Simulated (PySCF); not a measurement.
Gas-phase reaction: 6 HOI = 3 I₂ + 2 HO₂ + 2 H₂O

Energies from PySCF (xtb for GFN2), thermal terms from the rigid-rotor harmonic-oscillator model, ideal gas at 1 bar. † marks an energy on the PBE0/def2-TZVP geometry and frequencies; other levels use their own. CCSD(T) freezes the core. Open shells (unrestricted): HO₂ (multiplicity 2); the rest are closed-shell singlets. GFN2 has no spin-polarisation term. I: scalar-relativistic def2 core potential, no spin-orbit coupling. CCSD(T) isn't extrapolated to the basis-set limit; its ΔH°(298 K) is -38.4 kJ in def2-SVP and 88.6 kJ in def2-TZVPP. The harmonic model lacks anharmonicity and excited electronic states, which grow with temperature; levels with a mode under 35 cm⁻¹ are left out.

ΔH° and ΔS° at 298 K: CCSD(T)/def2-SVP† -38 kJ, 88 J/K; CCSD(T)/def2-TZVPP† 89 kJ, 88 J/K; GFN2-xTB 208 kJ, 83 J/K.

Q: With the heat capacities included, give log10 K (1 bar) at 500, 1200, 1600, 1800, 2500 K from CCSD(T)/def2-SVP†, CCSD(T)/def2-TZVPP†, GFN2-xTB.

A: 
| T (K) | CCSD(T)/def2-SVP† | CCSD(T)/def2-TZVPP† | GFN2-xTB |
|---|---|---|---|
| 500 | 8.6 | -4.6 | -17.4 |
| 1200 | 6.3 | 0.7 | -4.8 |
| 1600 | 5.8 | 1.7 | -2.6 |
| 1800 | 5.6 | 2.0 | -1.9 |
| 2500 | 5.3 | 2.6 | -0.3 |
